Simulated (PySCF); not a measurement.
Gas-phase reaction: 3 ZrOCl2 + 6 HOCl → 3 ZrCl4.H2O + 2 O3

Computed with PySCF and rigid-rotor harmonic-oscillator thermochemistry at 1 bar. † marks an energy on the PBE0/def2-TZVP geometry and frequencies; other levels use their own. MP2 freezes the core. All species are closed-shell singlets. Zr: scalar-relativistic def2 core potential, no spin-orbit coupling. Adducts (ZrCl4.H2O) have no counterpoise correction, and HF, PBE, BLYP, B3LYP and PBE0 lack dispersion. ZrOCl2, ZrCl4.H2O: computed as isolated molecules; such fragments, hydroxides, amides, oligomers or adducts are transient or little studied in the gas. MP2 isn't extrapolated to the basis-set limit; its ΔH°(298 K) is -1104.7 kJ in def2-SVP and -944.0 kJ in def2-TZVPP. The harmonic model lacks anharmonicity and excited electronic states, which grow with temperature; levels with a mode under 35 cm⁻¹ are left out. Strong static correlation: O3. Soft modes under 120 cm⁻¹ make the harmonic entropy rough for ZrOCl2, ZrCl4.H2O.

| level | ΔE electronic, kJ | ΔH°(298 K), kJ | ΔS°(298 K), J/K | ΔG°(2500 K), kJ |
|---|---|---|---|---|
| BLYP/def2-TZVP† | -851 | -826 | -637 | 564 |
| MP2/def2-SVP† | -1130 | -1105 | -637 | 285 |
| PBE/def2-TZVP† | -934 | -909 | -637 | 481 |
| PBE0/def2-QZVP† | -881 | -856 | -637 | 534 |
| PBE0/def2-TZVP | -908 | -883 | -637 | 507 |
| ωB97X-V/def2-TZVP† | -919 | -894 | -637 | 496 |
ΔH° is lowest at MP2/def2-SVP† and highest at BLYP/def2-TZVP†. No reference value is set beside these.
